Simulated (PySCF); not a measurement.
CH4Cl2FNSi, SMILES N[Si](Cl)(Cl)CF.

Geometry: B3LYP-D3(BJ)/def2-SVP. This is a generated structure with no PubChem entry under its InChIKey; it may be hypothetical. Other conformers were not sampled.

Calculation: PySCF with SMD-PBE0/def2-SVP.

Solvation free energies are E(SMD) − E(gas) at the gas-phase geometry, for 1 M in both phases. In vacuum the dipole moment is 2.35 D.

Computed solvation free energies in water, chloroform, 1-octanol:
```json
[
 {"solvent": "water", "ΔG(solv) (kcal/mol)": "-3.9", "its non-electrostatic (CDS) part": "3.9", "dipole (D)": "3.01"},
 {"solvent": "chloroform", "ΔG(solv) (kcal/mol)": "-6.7", "its non-electrostatic (CDS) part": "-1.2", "dipole (D)": "2.81"},
 {"solvent": "1-octanol", "ΔG(solv) (kcal/mol)": "-7.0", "its non-electrostatic (CDS) part": "-0.4", "dipole (D)": "2.91"}
]
```
